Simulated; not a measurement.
# Transmission past a defect: armchair graphene nanoribbon (N = 6, H edges), Si in place of one C

Wanted: the relaxed defect and the transmission past it, beside the channels of the perfect wire.

Method: DFT PBE, plane waves, PAW; relaxation of a wire's period, in the first sound run; inputs show where later runs differ.

## Step 1: The structure

The cell holds 16 atoms: 12 C and 4 H. Cell: a = 15.002 Å, b = 7.000 Å, c = 4.260 Å, α = 90.0°, β = 90.0°, γ = 90.0°. Vacuum lies along a and b. The structure's axis is c.

## Step 2: The relaxed wire

Band widths follow the bond lengths, so the wire is relaxed first. The atoms and the third cell vector are free; the box across stays fixed as vacuum. A Fermi-Dirac smearing is set since the result may be a metal. The pressure printed is a third of the stress's trace over the whole box, vacuum included; only the stress along the axis is relaxed.

Input file input.yaml:

```yaml
crystal:
  lattice:
    - [15.002, 0.0, 0.0]
    - [0.0, 7.0, 0.0]
    - [0.0, 0.0, 4.26]
  atoms:
    - { symbol: C, position: [0.295070469, 0.5, 0.0] }
    - { symbol: C, position: [0.459016086, 0.5, 0.0] }
    - { symbol: C, position: [0.622961703, 0.5, 0.0] }
    - { symbol: C, position: [0.295070469, 0.5, 0.333333333] }
    - { symbol: C, position: [0.459016086, 0.5, 0.333333333] }
    - { symbol: C, position: [0.622961703, 0.5, 0.333333333] }
    - { symbol: H, position: [0.766702755, 0.5, 0.374413146] }
    - { symbol: H, position: [0.233302226, 0.5, 0.458920188] }
    - { symbol: C, position: [0.377043278, 0.5, 0.5] }
    - { symbol: C, position: [0.540988895, 0.5, 0.5] }
    - { symbol: C, position: [0.704934512, 0.5, 0.5] }
    - { symbol: C, position: [0.377043278, 0.5, 0.833333333] }
    - { symbol: C, position: [0.540988895, 0.5, 0.833333333] }
    - { symbol: C, position: [0.704934512, 0.5, 0.833333333] }
    - { symbol: H, position: [0.233302226, 0.5, 0.874413146] }
    - { symbol: H, position: [0.766702755, 0.5, 0.958920188] }
kpoints:
  mp_grid: { grid: [1, 1, 19] }
scf:
  occupations: { method: fermi_dirac, width: 0.05 }
hamiltonian:
  xc: pbe
relax:
  cell: { fix: [a, b, alpha, beta, gamma] }
  max_steps: 60
```

On the command line:

```console
dft run input.yaml --threads 4 --pin off --max-ram 16384MiB --backend cpu --events-out ev --progress --plain --runs-dir out
```

Numbers of over 12 decimals in the logs are rounded to 6 here.

The log of the run:

```text
Engine: dft, aarch64-unknown-linux-gnu
Pseudopotentials: kind: paw
Pseudopotential: C, paw, valence charge 4, recommended cutoff 420 eV (normal), C.paw
Pseudopotential: H, paw, valence charge 1, recommended cutoff 420 eV (normal), H.paw
Functional definition: PBE
  parameter kappa = 0.804
  parameter beta = 0.066725
  exchange = pbe_x(kappa = kappa, mu = beta*pi^2/3)
  correlation = pbe_c(beta = beta)
Crystal: 16 atoms, lattice volume = 447.360 Å³
Basis set: ecut = 420 eV, 8735 PW (Γ), exchange–correlation on 216×96×60 points (8 copies of the dense FFT grid, shifted against one another)
Bands: 42, of which v1, the nominal top of the filled ones, is band 26 counted from 1 (25 counted from 0)
Symmetry: 8 space group operations
Space group: Pmma (ITA 51), of the structure as read, at distance tolerance 7.6e-5 Å
k-points: 10 of 19
Non-local potential: C, projectors of the file, l = 0: 2, l = 1: 2, l = 2: 1
Non-local potential: H, projectors of the file, l = 0: 2, l = 1: 1
PAW form: soft (Blöchl's): semilocal exchange-correlation on the pseudo side does not see the compensation charge
PAW one-centre angular grid: C, 110 points (default); XC on 64 Gauss nodes
PAW one-centre angular grid: H, 110 points (default); XC on 64 Gauss nodes
Initial density: superposition of atomic densities (neutral atoms: chi_scale 0, normalization atom), corrected by the library's trained network
Initial wavefunctions: pseudopotential atomic-orbital guess
Functional: x = pbe(κ = 0.804, μ = 0.219515), c = pbe(β = 0.066725)
SCF iter   1: F=—  HF=-3074.349757 eV  |F-HF|=—  |Δ(HF+E_count)|=         —  Δρ=2.51e-3  dr2=1.08e-1  ethr=1.77e-3  ⟨swp⟩=9.4  Hψ=2466  notcnv=0  defer=61
preconditioner: auto → Resta (q_TF=auto, 1.906 Å⁻¹)  ε∞=1.8  [insulator: Δε(μ)=0.949 eV  Ē_g=13.966 eV  σ=0.050 eV  W_gap=1.00  n_scr=54 (ndim 8)  ℏωp=12.7 eV  f_vac=0.642  D(μ)=0.00/eV (n_scr^D=0)  ε∞_Penn≈1.8  vacuum switching on, ρ_ref=1.4e-2 e/Å³]
SCF iter   2: F=—  HF=-3074.329633 eV  |F-HF|=—  |Δ(HF+E_count)|=   2.01e-2  Δρ=2.06e-3  dr2=3.04e-2  ethr=2.08e-4  ⟨swp⟩=2.6  Hψ=709  notcnv=0  defer=92
SCF iter   3: F=—  HF=-3074.324548 eV  |F-HF|=—  |Δ(HF+E_count)|=   5.09e-3  Δρ=8.66e-4  dr2=3.66e-3  ethr=5.84e-5  ⟨swp⟩=2.0  Hψ=544  notcnv=0  defer=92
SCF iter   4: F=—  HF=-3074.325129 eV  |F-HF|=—  |Δ(HF+E_count)|=   5.81e-4  Δρ=2.51e-4  dr2=2.75e-4  ethr=7.04e-6  ⟨swp⟩=2.4  Hψ=614  notcnv=0  defer=92
SCF iter   5: F=—  HF=-3074.325425 eV  |F-HF|=—  |Δ(HF+E_count)|=   2.95e-4  Δρ=6.89e-5  dr2=2.03e-5  ethr=5.29e-7  ⟨swp⟩=2.2  Hψ=611  notcnv=0  defer=92
SCF iter   6: F=—  HF=-3074.325571 eV  |F-HF|=—  |Δ(HF+E_count)|=   1.46e-4  Δρ=2.25e-5  dr2=1.78e-6  ethr=3.90e-8  ⟨swp⟩=2.0  Hψ=693  notcnv=0  defer=92
SCF iter   7: F=-3074.325572 eV  HF=-3074.325571 eV  |F-HF|=9.00e-8  |Δ(HF+E_count)|=   2.86e-7  Δρ=4.54e-6  dr2=4.85e-8  ethr=1.92e-10  ⟨swp⟩=3.5  Hψ=1570  notcnv=0
SCF 1 converged in 7 iterations: F = -3074.325572 eV  dr2 = 4.85e-8
  greatest PAW one-centre occupation: 0.674 electrons in one spin orbital (limit 2), on the C atom at site 12 (counted from 0), in its partial waves of l = 0
relax step   1: F+E_penalty+E_count = -3074.32557155 eV  Δ(F+E_penalty+E_count) = +0.000e0 eV  max|allowed force component| = 2.219e0 eV/Å  Δτ_max = 0.0000 Å  P = +0.413 GPa  Ω = 447.360 Å³  fix = [a, b, alpha, beta, gamma]  reactions: a -0.037, b +0.099 GPa  (7 SCF iters, dr2 threshold 1.00e-7 eV, accepted)
Crystal: 16 atoms, lattice volume = 451.996 Å³
Basis set: ecut = 420 eV, 8807 PW (Γ), exchange–correlation on 216×96×60 points (8 copies of the dense FFT grid, shifted against one another)
Initial density: handed on by an earlier stage of this run
Initial wavefunctions: those handed on with the density
iter 1 solved again at ethr=1.72e-4 eV; its pass at ethr=3.10e-3 eV (dr2=8.96e-2 eV) is discarded
SCF iter   1: F=—  HF=-3074.557398 eV  |F-HF|=—  |Δ(HF+E_count)|=         —  Δρ=5.33e-3  dr2=9.40e-2  ethr=1.72e-4  ⟨swp⟩=4.4  Hψ=1881  notcnv=0
preconditioner: auto → Resta (q_TF=auto, 1.903 Å⁻¹)  ε∞=1.8  [insulator: Δε(μ)=1.049 eV  Ē_g=13.717 eV  σ=0.050 eV  W_gap=1.00  n_scr=54 (ndim 8)  ℏωp=12.6 eV  f_vac=0.649  D(μ)=0.00/eV (n_scr^D=0)  ε∞_Penn≈1.8  vacuum switching on, ρ_ref=1.4e-2 e/Å³]
SCF iter   2: F=—  HF=-3074.536433 eV  |F-HF|=—  |Δ(HF+E_count)|=   2.10e-2  Δρ=2.25e-3  dr2=1.46e-2  ethr=1.72e-4  ⟨swp⟩=2.2  Hψ=782  notcnv=0
SCF iter   3: F=—  HF=-3074.535134 eV  |F-HF|=—  |Δ(HF+E_count)|=   1.30e-3  Δρ=1.01e-3  dr2=3.41e-3  ethr=2.80e-5  ⟨swp⟩=2.5  Hψ=690  notcnv=0
SCF iter   4: F=—  HF=-3074.534939 eV  |F-HF|=—  |Δ(HF+E_count)|=   1.95e-4  Δρ=3.07e-4  dr2=3.08e-4  ethr=6.56e-6  ⟨swp⟩=2.3  Hψ=599  notcnv=0
SCF iter   5: F=—  HF=-3074.535112 eV  |F-HF|=—  |Δ(HF+E_count)|=   1.73e-4  Δρ=7.92e-5  dr2=2.52e-5  ethr=5.92e-7  ⟨swp⟩=2.1  Hψ=617  notcnv=0
SCF iter   6: F=-3074.535115 eV  HF=-3074.535114 eV  |F-HF|=4.72e-7  |Δ(HF+E_count)|=   2.73e-6  Δρ=1.97e-5  dr2=1.36e-6  ethr=3.08e-9  ⟨swp⟩=3.8  Hψ=1655  notcnv=0
SCF 2 converged in 6 iterations: F = -3074.535115 eV  dr2 = 1.36e-6
  greatest PAW one-centre occupation: 0.675 electrons in one spin orbital (limit 2), on the C atom at site 13 (counted from 0), in its partial waves of l = 0
relax step   2: F+E_penalty+E_count = -3074.53511496 eV  Δ(F+E_penalty+E_count) = -2.095e-1 eV  max|allowed force component| = 5.990e-1 eV/Å  Δτ_max = 0.0490 Å  P = +0.109 GPa  Ω = 451.996 Å³  energy of the carried Pulay correction = -4.346e-3 eV  fix = [a, b, alpha, beta, gamma]  reactions: a +0.184, b +0.087 GPa  (6 SCF iters, dr2 threshold 1.60e-6 eV, accepted)
Crystal: 16 atoms, lattice volume = 452.640 Å³
Basis set: ecut = 420 eV, 8831 PW (Γ), exchange–correlation on 216×96×60 points (8 copies of the dense FFT grid, shifted against one another)
iter 1 solved again at ethr=1.90e-5 eV; its pass at ethr=3.10e-3 eV (dr2=9.88e-3 eV) is discarded
SCF iter   1: F=—  HF=-3074.555135 eV  |F-HF|=—  |Δ(HF+E_count)|=         —  Δρ=1.72e-3  dr2=1.04e-2  ethr=1.90e-5  ⟨swp⟩=2.3  Hψ=1638  notcnv=0
preconditioner: auto → Resta (q_TF=auto, 1.902 Å⁻¹)  ε∞=1.8  [insulator: Δε(μ)=1.088 eV  Ē_g=13.722 eV  σ=0.050 eV  W_gap=1.00  n_scr=54 (ndim 8)  ℏωp=12.6 eV  f_vac=0.647  D(μ)=0.00/eV (n_scr^D=0)  ε∞_Penn≈1.8  vacuum switching on, ρ_ref=1.4e-2 e/Å³]
SCF iter   2: F=—  HF=-3074.552538 eV  |F-HF|=—  |Δ(HF+E_count)|=   2.60e-3  Δρ=7.12e-4  dr2=1.68e-3  ethr=1.90e-5  ⟨swp⟩=2.0  Hψ=608  notcnv=0
SCF iter   3: F=—  HF=-3074.552315 eV  |F-HF|=—  |Δ(HF+E_count)|=   2.23e-4  Δρ=3.32e-4  dr2=4.23e-4  ethr=3.24e-6  ⟨swp⟩=2.3  Hψ=647  notcnv=0
SCF iter   4: F=—  HF=-3074.552425 eV  |F-HF|=—  |Δ(HF+E_count)|=   1.10e-4  Δρ=8.54e-5  dr2=2.10e-5  ethr=8.13e-7  ⟨swp⟩=2.1  Hψ=597  notcnv=0
SCF iter   5: F=—  HF=-3074.552428 eV  |F-HF|=—  |Δ(HF+E_count)|=   2.63e-6  Δρ=2.14e-5  dr2=1.99e-6  ethr=4.04e-8  ⟨swp⟩=2.2  Hψ=647  notcnv=0
SCF iter   6: F=-3074.552428 eV  HF=-3074.552428 eV  |F-HF|=1.21e-8  |Δ(HF+E_count)|=   1.11e-7  Δρ=6.46e-6  dr2=1.46e-7  ethr=3.08e-9  ⟨swp⟩=5.0  Hψ=1321  notcnv=0
SCF 3 converged in 6 iterations: F = -3074.552428 eV  dr2 = 1.46e-7
  greatest PAW one-centre occupation: 0.677 electrons in one spin orbital (limit 2), on the C atom at site 13 (counted from 0), in its partial waves of l = 0
relax step   3: F+E_penalty+E_count = -3074.55242806 eV  Δ(F+E_penalty+E_count) = -1.731e-2 eV  max|allowed force component| = 8.162e-2 eV/Å  Δτ_max = 0.0129 Å  P = +0.067 GPa  Ω = 452.640 Å³  energy of the carried Pulay correction = -4.946e-3 eV  fix = [a, b, alpha, beta, gamma]  reactions: a -0.035, b +0.085 GPa  (6 SCF iters, dr2 threshold 1.60e-6 eV, accepted)
[...]
relax step   4: F+E_penalty+E_count = -3074.55266517 eV  Δ(F+E_penalty+E_count) = -2.371e-4 eV  max|allowed force component| = 3.281e-2 eV/Å  Δτ_max = 0.0013 Å  P = +0.026 GPa  Ω = 452.821 Å³  energy of the carried Pulay correction = -5.115e-3 eV  fix = [a, b, alpha, beta, gamma]  reactions: a -0.013, b +0.085 GPa  (4 SCF iters, dr2 threshold 4.16e-7 eV, accepted)
[...]
relax step   5: F+E_penalty+E_count = -3074.55271765 eV  Δ(F+E_penalty+E_count) = -5.249e-5 eV  max|allowed force component| = 3.434e-3 eV/Å  Δτ_max = 0.0006 Å  P = +0.032 GPa  Ω = 452.801 Å³  energy of the carried Pulay correction = -5.096e-3 eV  fix = [a, b, alpha, beta, gamma]  reactions: a +0.007, b +0.085 GPa  (4 SCF iters, dr2 threshold 6.73e-8 eV, accepted)
Initial wavefunctions: pseudopotential atomic-orbital guess (no wavefunctions were taken with the density)
iter 1 solved again at ethr=4.58e-7 eV; its pass at ethr=3.10e-3 eV (dr2=2.38e-4 eV) is discarded
SCF iter   1: F=—  HF=-3074.556679 eV  |F-HF|=—  |Δ(HF+E_count)|=         —  Δρ=6.59e-5  dr2=1.48e-6  ethr=4.58e-7  ⟨swp⟩=9.2  Hψ=4330  notcnv=0  defer=4
preconditioner: auto → Resta (q_TF=auto, 1.902 Å⁻¹)  ε∞=1.8  [insulator: Δε(μ)=1.113 eV  Ē_g=13.728 eV  σ=0.050 eV  W_gap=1.00  n_scr=54 (ndim 8)  ℏωp=12.6 eV  f_vac=0.648  D(μ)=0.00/eV (n_scr^D=0)  ε∞_Penn≈1.8  vacuum switching on, ρ_ref=1.4e-2 e/Å³]
SCF iter   2: F=—  HF=-3074.557607 eV  |F-HF|=—  |Δ(HF+E_count)|=   9.28e-4  Δρ=3.34e-5  dr2=3.68e-7  ethr=2.85e-9  ⟨swp⟩=2.9  Hψ=770  notcnv=0  defer=6
SCF iter   3: F=—  HF=-3074.557982 eV  |F-HF|=—  |Δ(HF+E_count)|=   3.74e-4  Δρ=3.71e-6  dr2=5.53e-8  ethr=7.07e-10  ⟨swp⟩=2.0  Hψ=744  notcnv=0  defer=8
SCF iter   4: F=—  HF=-3074.557989 eV  |F-HF|=—  |Δ(HF+E_count)|=   7.57e-6  Δρ=1.21e-6  dr2=8.63e-9  ethr=1.06e-10  ⟨swp⟩=2.0  Hψ=545  notcnv=0  defer=8
SCF iter   5: F=—  HF=-3074.557989 eV  |F-HF|=—  |Δ(HF+E_count)|=   6.63e-8  Δρ=5.16e-7  dr2=8.30e-10  ethr=1.66e-11  ⟨swp⟩=2.0  Hψ=529  notcnv=0  defer=8
SCF iter   6: F=-3074.557989 eV  HF=-3074.557989 eV  |F-HF|=6.28e-11  |Δ(HF+E_count)|=   5.35e-9  Δρ=1.43e-7  dr2=1.07e-10  ethr=1.00e-12  ⟨swp⟩=5.0  Hψ=1438  notcnv=0
SCF 6 converged in 6 iterations: F = -3074.557989 eV  dr2 = 1.07e-10
relax step   6: F+E_penalty+E_count = -3074.55798928 eV  Δ(F+E_penalty+E_count) = -5.272e-3 eV  max|allowed force component| = 2.805e-3 eV/Å  Δτ_max = 0.0000 Å  P = +0.046 GPa  Ω = 452.801 Å³  fix = [a, b, alpha, beta, gamma]  reactions: a +0.008, b +0.109 GPa  stress off target by 2.31e-2 GPa on what of the cell is left free  SCF on the basis re-selected at this cell (its energy is not comparable with the rows above)  (6 SCF iters)
basis re-selected at this cell: Δ(F+E_penalty+E_count) = -5.272e-3 eV, ΔP = +0.014 GPa vs the last step (what re-selecting the basis moved, of the pressure what is left beyond the Pulay correction that the steps carried, after the strain that the cell walked since its last selection, with what the two solves' SCF thresholds leave and, on support functions, any second-order correction that the steps lacked; it is no m [...]
SCF converged after 6 iterations
Free energy (F): -3074.557989 eV
Harris-Foulkes:  -3074.557989 eV  (|F-HF|=6.28e-11)
Internal energy: -3074.557987 eV  (E = F + TS)
E sigma→0 (E₀):  -3074.557988 eV
Entropy (-TS):   -0.000002 eV (-0.000 meV/atom)
Fermi energy:    -1.155890 eV
--- Per-component energies (eV) ---
  E_band       = -517.247382
  E_kinetic    = 1142.178901
  E_local      = -9699.735206  (includes V_loc(G=0)·N_el)
  E_nonlocal   = 334.701175
  E_hartree    = 4273.534453
  E_xc         = -610.394581
  E_vxc        = -757.151062  (∫ρ·V_xc dr)
  E_paw        = -1194.290697  (= ΣΔE_a)
  E_vpaw       = -84.304786  (= ΣTr[D̂ρ^β])
  E_aug_tail   = -0.005428  (compensation charges beyond the density's cutoff)
  E_ewald      = 2679.453395
  E_smearing   = -0.000002  (= −TS)
  E_closure    = -0.000000  (closes the sum)
  Σ components = -3074.557989   (vs F -3074.557989, Δ=0.00e0)
--- Forces (eV/Å), atoms counted from 1 ---
  atom   1  C      0.00138724    -0.00000000    -0.00280466
  atom   2  C     -0.00084978     0.00000000    -0.00098740
  atom   3  C     -0.00084859     0.00000000     0.00232381
  atom   4  C      0.00138724     0.00000000     0.00280466
  atom   5  C     -0.00084978     0.00000000     0.00098740
  atom   6  C     -0.00084859    -0.00000000    -0.00232381
  atom   7  H      0.00240445     0.00000000    -0.00062664
  atom   8  H     -0.00240445     0.00000000     0.00062664
  atom   9  C      0.00084859    -0.00000000     0.00232381
  atom  10  C      0.00084978     0.00000000    -0.00098740
  atom  11  C     -0.00138724    -0.00000000    -0.00280466
  atom  12  C      0.00084859     0.00000000    -0.00232381
  atom  13  C      0.00084978     0.00000000     0.00098740
  atom  14  C     -0.00138724     0.00000000     0.00280466
  atom  15  H     -0.00240445     0.00000000    -0.00062664
  atom  16  H      0.00240445     0.00000000     0.00062664
  max |Σ_I F_I| component: 1.73e-18 eV/Å
--- Stress (GPa, compression-positive) ---
        0.007560       0.000000       0.000000
        0.000000       0.108640       0.000000
        0.000000       0.000000       0.023138
  P = ⅓ Tr σ = 0.0464 GPa (0.464 kbar)
--- Relaxed structure (5 steps of the walk, 5 accepted, 1 SCFs on fresh bases) ---
  F+E_penalty+E_count = -3074.55798928 eV   max|allowed force component| = 2.805e-3 eV/Å   (the final SCF, on the basis selected at the relaxed cell)
  cell:  # Å, volume = 452.8012 Å³
    - [15.002, 0.0, 0.0]
    - [0.0, 7.0, 0.0]
    - [0.0, 0.0, 4.311817]
  atoms:
    - { symbol: C, position: [0.296865, 0.5, 0.00707722] }
    - { symbol: C, position: [0.458617, 0.5, 0.000435019] }
    - { symbol: C, position: [0.623195, 0.5, -0.0016888] }
    - { symbol: C, position: [0.296865, 0.5, 0.326256] }
    - { symbol: C, position: [0.458617, 0.5, 0.332898] }
    - { symbol: C, position: [0.623195, 0.5, 0.335022] }
    - { symbol: H, position: [0.767086, 0.5, 0.388178] }
    - { symbol: H, position: [0.232914, 0.5, 0.445155] }
    - { symbol: C, position: [0.376805, 0.5, 0.498311] }
    - { symbol: C, position: [0.541383, 0.5, 0.500435] }
    - { symbol: C, position: [0.703135, 0.5, 0.507077] }
    - { symbol: C, position: [0.376805, 0.5, 0.835022] }
    - { symbol: C, position: [0.541383, 0.5, 0.832898] }
    - { symbol: C, position: [0.703135, 0.5, 0.826256] }
    - { symbol: H, position: [0.232914, 0.5, 0.888178] }
    - { symbol: H, position: [0.767086, 0.5, 0.945155] }
```

The job ended after 17 s (4 threads of Arm Neoverse V1, shared host; peak memory 0.87 GiB).

Step by step:

```csv
step,energy less that of the first step (eV),largest force component (eV/Å),pressure (GPa),volume (Å³)
1,0.0000,2.2187,0.41,447.36
2,-0.2095,0.5990,0.11,452.00
3,-0.2269,0.0816,0.07,452.64
4,-0.2271,0.0328,0.03,452.82
5,-0.2271,0.0034,0.03,452.80
6*,-0.2324,0.0028,0.05,452.80
```

Relaxation steps marked * repeat the geometry before them on a plane-wave basis chosen anew for their cell, so energy and pressure can jump there.

Forces are held to the 8 operations that the run works with; a distortion that breaks them can't arise in this run.

```csv
cell as run,before,after,change
c (Å),4.260,4.312,+1.2 %
```

The atoms that moved most (Å, along periodic axes as changes of fractional coordinates times the final cell, across vacuum about the mean position):

```csv
atom,dx,dy,dz,length
H8,-0.006,0.000,-0.059,0.060
H16,0.006,0.000,-0.059,0.060
H15,-0.006,0.000,0.059,0.060
H7,0.006,0.000,0.059,0.060
C1,0.027,0.000,0.031,0.041
C11,-0.027,0.000,0.031,0.041
C4,0.027,0.000,-0.031,0.041
C14,-0.027,0.000,-0.031,0.041
```

The relaxed structure:

```cif
data_structure
_symmetry_space_group_name_H-M 'P 1'
_symmetry_Int_Tables_number 1
_cell_length_a 15.0020
_cell_length_b 7.0000
_cell_length_c 4.3118
_cell_angle_alpha 90.000
_cell_angle_beta 90.000
_cell_angle_gamma 90.000
_cell_volume 452.80
loop_
_atom_site_label
_atom_site_type_symbol
_atom_site_fract_x
_atom_site_fract_y
_atom_site_fract_z
_atom_site_occupancy
C1 C 0.29687 0.50000 0.00708 1
C2 C 0.45862 0.50000 0.00044 1
C3 C 0.62320 0.50000 0.99831 1
C4 C 0.29687 0.50000 0.32626 1
C5 C 0.45862 0.50000 0.33290 1
C6 C 0.62320 0.50000 0.33502 1
H7 H 0.76709 0.50000 0.38818 1
H8 H 0.23291 0.50000 0.44516 1
C9 C 0.37680 0.50000 0.49831 1
C10 C 0.54138 0.50000 0.50044 1
C11 C 0.70313 0.50000 0.50708 1
C12 C 0.37680 0.50000 0.83502 1
C13 C 0.54138 0.50000 0.83290 1
C14 C 0.70313 0.50000 0.82626 1
H15 H 0.23291 0.50000 0.88818 1
H16 H 0.76709 0.50000 0.94516 1
```

This step gave:

- cell length along the wire: 4.312 Å

The cell's length comes to 4.312 Å with spin left out.

[end of part 1 of 4]

[Logs are printed without paths, hosts, clocks, repeated set-up lines and the standing remarks that a program may print on its own settings, such as how far it seeks lower states.]

[Hosts, paths, dates, database ids (printed as entryN), source tags and the programs' standing remarks are cut or masked in the printed files.]
